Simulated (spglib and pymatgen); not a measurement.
Space group R-3m, hexagonal axes (No. 166); a = 4.216 Å, b = 4.216 Å, c = 23.176 Å, α = 90.00°, β = 90.00°, γ = 120.00°

```csv
atom,site,symmetry,x,y,z
Gd,3b,-3m,0.0000,0.0000,0.5000
Tl,3a,-3m,0.0000,0.0000,0.0000
Se,6c,3m,0.0000,0.0000,0.2353
```

List the spots of the zero-order Laue zone for the beam along [011].

one of each Friedel pair, out to 0.82 1/Å (kinematic intensities, thin crystal, no double diffraction; above 0.5 % of the strongest):

| hkl | g (1/Å) | d (Å) | I (%) |
|---|---|---|---|
| 0 1 -1 | 0.277 | 3.606 | 0.7 |
| 0 2 -2 | 0.555 | 1.803 | 18 |
| 3 -1 1 | 0.726 | 1.377 | 0.6 |
| 3 -2 2 | 0.730 | 1.370 | 12 |
| 300 | 0.822 | 1.217 | 100 |

Coordinates from mp-569393 of the Materials Project (computed, not measured). By spglib and pymatgen, symprec 0.01 Å.
